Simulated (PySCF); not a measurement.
C₄H₅BO₂, SMILES C=CB1OCC1=O.

Geometry optimised at PBE0-D3(BJ)/def2-SVP. This is a generated structure with no PubChem entry under its InChIKey; it may be hypothetical. One conformer was computed; it need not be the lowest.

Method: PBE0-D3(BJ)/def2-SVP run with PySCF.

No scaling factor is applied to the harmonic values.

**Question.** List the normal modes with their intensities. (Estimate from the structure and the level; the computed values follow.)

**Answer.** 
| mode | ν (cm⁻¹) | IR (km/mol) | moving atoms (share of kinetic energy) |
|---|---|---|---|
| 1 | 96 | 3.6 | C 54 %, H 31 % |
| 2 | 113 | 0.7 | C 42 %, O 34 %, H 18 % |
| 3 | 185 | 7.6 | O 35 %, H 32 %, C 31 % |
| 4 | 255 | 5.6 | B 28 %, C 25 %, H 25 %, O 22 % |
| 5 | 362 | 2.8 | C 52 %, O 27 %, H 17 % |
| 6 | 479 | 5.4 | C 40 %, O 32 %, H 14 %, B 14 % |
| 7 | 494 | 3.3 | H 60 %, C 33 % |
| 8 | 634 | 5.9 | C 66 %, H 21 %, O 12 % |
| 9 | 681 | 21.0 | H 42 %, B 37 %, C 19 % |
| 10 | 705 | 1.1 | O 62 %, C 21 %, B 13 % |
| 11 | 937 | 59.1 | C 36 %, H 33 %, O 24 % |
| 12 | 945 | 4.6 | C 46 %, H 41 %, B 9 % |
| 13 | 1007 | 21.4 | H 56 %, C 39 % |
| 14 | 1027 | 34.0 | H 75 %, C 25 % |
| 15 | 1029 | 55.0 | C 60 %, O 34 % |
| 16 | 1047 | 9.8 | H 89 %, C 11 % |
| 17 | 1161 | 0.8 | H 88 % |
| 18 | 1186 | 85.4 | B 40 %, C 27 %, H 22 %, O 11 % |
| 19 | 1247 | 60.0 | H 65 %, B 18 %, C 15 % |
| 20 | 1294 | 8.2 | H 54 %, C 31 %, B 9 % |
| 21 | 1381 | 54.4 | H 51 %, B 26 %, C 15 %, O 9 % |
| 22 | 1445 | 38.9 | H 83 %, C 12 % |
| 23 | 1486 | 173.8 | H 52 %, B 28 %, C 14 % |
| 24 | 1693 | 77.2 | C 83 %, H 13 % |
| 25 | 1935 | 175.4 | C 64 %, O 36 % |
| 26 | 3071 | 22.2 | H 95 % |
| 27 | 3147 | 7.6 | H 95 % |
| 28 | 3148 | 9.7 | H 90 %, C 10 % |
| 29 | 3179 | 4.2 | H 91 %, C 9 % |
| 30 | 3248 | 3.0 | H 89 %, C 11 % |
